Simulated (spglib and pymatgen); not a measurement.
Space group Pnma (No. 62); a = 6.3122 Å, b = 4.0278 Å, c = 9.5333 Å, α = 90.00°, β = 90.00°, γ = 90.00°

```csv
atom,site,symmetry,x,y,z
Sc,4c,.m.,0.2394,0.2500,0.6820
Si,4c,.m.,0.2325,0.2500,0.9716
Si,4c,.m.,0.4556,0.2500,0.3418
Rh,4c,.m.,0.0839,0.2500,0.4007
```

### Question
How many optical modes are there at Γ, of which symmetry, and which show in IR and Raman spectra?

### Answer
Point group mmm, 16 atoms in the primitive cell, 48 modes. Γ = 8Ag + 4B1g + 8B2g + 4B3g + 4Au + 8B1u + 4B2u + 8B3u. Acoustic: B1u + B2u + B3u. IR active: 7B1u + 3B2u + 7B3u. Raman active: 8Ag + 4B1g + 8B2g + 4B3g. Silent: 4Au. (Labels as in phonopy's character tables, standard setting.)

The structure is the DFT-relaxed one (GGA, GGA+U or r2SCAN) of Materials Project entry mp-22307. (spglib and pymatgen; tolerance 0.01 Å.)
